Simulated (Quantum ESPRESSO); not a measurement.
Cs2KTlF6, space group Fm-3m (No. 225):

```
CELL_PARAMETERS angstrom
      0.00000     4.78353     4.78353
      4.78353     0.00000     4.78353
      4.78353     4.78353     0.00000
ATOMIC_POSITIONS crystal
  K  0.50000 0.50000 0.50000
  Cs 0.25000 0.25000 0.25000
  Cs 0.75000 0.75000 0.75000
  Tl 0.00000 0.00000 0.00000
  F  0.23031 0.76969 0.76969
  F  0.76969 0.23031 0.23031
  F  0.76969 0.23031 0.76969
  F  0.23031 0.76969 0.23031
  F  0.76969 0.76969 0.23031
  F  0.23031 0.23031 0.76969
```
The cell comes from the Materials Project (a computed structure). It is Cs2KTlF6 in Fm-3m; whether this form has been observed was not checked. Stability against distortions was not tested.

```json
[
 {"site": "K", "Wyckoff letter": "b", "site symmetry": "m-3m"},
 {"site": "Cs", "Wyckoff letter": "c", "site symmetry": "-43m"},
 {"site": "Tl", "Wyckoff letter": "a", "site symmetry": "m-3m"},
 {"site": "F", "Wyckoff letter": "e", "site symmetry": "4mm"}
]
```

Cores are frozen. Against all-electron runs on small test molecules, this scheme's |Vzz| missed by −6 to +4 % (−29 % in KF) on F.

Problem. Where does symmetry force the field gradient to vanish or to be axial, and what does the PAW reconstruction of the field gradient on a scalar-relativistic PBE ground state (a modified build of Quantum ESPRESSO, JTH datasets) give?

Solution. 
```
site                                by symmetry  Vzz (a.u.)   η_Q
----  -----------------------------------------  ----------  ----
K                         vanishes (cubic site)           0     –
Cs                        vanishes (cubic site)           0     –
Tl                        vanishes (cubic site)           0     –
F     axial, η = 0 (an axis of order 3 or more)       0.994  0.00
```
